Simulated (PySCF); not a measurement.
Gas-phase reaction: 2 GeH3Cl + Cl2 → 2 GeCl2 + 6 H

Method: PySCF energies (xtb for GFN2) plus ideal-gas RRHO corrections (1 bar). † marks an energy on the PBE0/def2-TZVP geometry and frequencies; other levels use their own. MP2 freezes the core. 6-31G* has spherical d functions here. Open shells (unrestricted): H (multiplicity 2); the rest are closed-shell singlets. GFN2 has no spin-polarisation term. B3LYP is the form with VWN-RPA correlation. Ge: all electrons, no relativistic terms. MP2 isn't extrapolated to the basis-set limit.

```tsv
level	ΔH°(298 K), kJ
B3LYP/6-31G*	[?]
B3LYP/def2-TZVP†	1079
GFN2-xTB	1162
HF/def2-TZVP†	[?]
M06-2X/def2-TZVP†	[?]
MP2/def2-SVP†	[?]
MP2/def2-TZVPP†	1049
PBE/def2-TZVP†	1024
LDA/def2-TZVP†	1201
```

### Question
What belongs in the gaps?

### Answer

- B3LYP/6-31G*, ΔH°(298 K), kJ: 1053
- HF/def2-TZVP†, ΔH°(298 K), kJ: 814
- M06-2X/def2-TZVP†, ΔH°(298 K), kJ: 1072
- MP2/def2-SVP†, ΔH°(298 K), kJ: 999
